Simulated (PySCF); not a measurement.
Gas-phase reaction: ZnCH₃ + 3 CH₃ ⇌ ZnH₂ + C₄H₁₀ (n-butane)

Method: PySCF energies plus ideal-gas RRHO corrections (1 bar). † marks an energy on the PBE0/def2-TZVP geometry and frequencies; other levels use their own. Open shells (unrestricted): ZnCH₃ (multiplicity 2), CH₃ (multiplicity 2); the rest are closed-shell singlets. Zn: all electrons, no relativistic terms. ZnCH₃, ZnH₂: computed as isolated molecules; such fragments, hydroxides, amides, oligomers or adducts are transient or little studied in the gas.

PBE/def2-TZVP† gives ΔH°(298 K) = -612 kJ.

**Question.** What do PBE/def2-SVP, r2SCAN/def2-TZVP†, PBE0/def2-SVP† give?

**Answer.** PBE/def2-SVP: -649 kJ; r2SCAN/def2-TZVP†: -568 kJ; PBE0/def2-SVP†: -637 kJ. For scale, ΔH°(298 K) is -612 kJ at this level, -640 kJ at ωB97M-V/def2-TZVP†, and runs from -992 to -381 kJ over the 18 levels computed.
